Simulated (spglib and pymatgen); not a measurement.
```
CELL_PARAMETERS angstrom
      4.83023    -4.85246     0.00000
      4.83023     4.85246     0.00000
     -4.52842     0.00000     6.45741
ATOMIC_POSITIONS crystal
  Ba 0.61572 0.38428 0.25000
  Ba 0.38428 0.61572 0.75000
  In 0.00000 0.00000 0.00000
  In 0.00000 0.00000 0.50000
  Cu 0.50000 0.00000 0.50000
  Cu 0.00000 0.50000 0.00000
  F  0.34523 0.08745 0.67478
  F  0.65477 0.91255 0.32522
  F  0.91255 0.65477 0.82522
  F  0.08745 0.34523 0.17478
  F  0.90386 0.09614 0.75000
  F  0.09614 0.90386 0.25000
  F  0.50293 0.72723 0.50580
  F  0.49707 0.27277 0.49420
  F  0.27277 0.49707 0.99420
  F  0.72723 0.50293 0.00580
  F  0.70344 0.00414 0.00338
  F  0.29656 0.99586 0.99662
  F  0.99586 0.29656 0.49662
  F  0.00414 0.70344 0.50338
```

Give the reciprocal lattice vectors (with 2π) and the volume of the Brillouin zone.

rows in 1/Å:
```
 0.6504  -0.6474   0.4561
 0.6504   0.6474   0.4561
 0.0000   0.0000   0.9730
```

Zone volume 0.8194 Å⁻³.

Reduce the Γ-centred 8×8×8 Monkhorst–Pack mesh by symmetry and time reversal: how many points are left?

150 of 512.

Structure: Materials Project mp-1228148, relaxed with DFT. By spglib and pymatgen, symprec 0.01 Å.
